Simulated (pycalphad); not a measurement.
Computed with pycalphad from the COST 507 light-alloy database (1999), at 1 atm. The database dates from 1999; later assessments differ in places, in temperatures and in the compounds included. Phase fractions are per mole of atoms.

Task: Give the equilibrium state of Al-1.47Zn-0.43Sn (at.%) at 860 K.

Result: fcc, fraction 0.984, with 1.4 Zn, 0.17 Sn at.%; liquid, fraction 0.016, with 5.1 Zn, 16.6 Sn at.%.

Task: Give the equilibrium state of Al-1.47Zn-0.43Sn (at.%) at 480 K.

Result: fcc, fraction 0.996, with 1.5 Zn, <0.01 Sn at.%; bct (Sn), fraction 0.004, with 0.20 Zn, 99.04 Sn at.%.
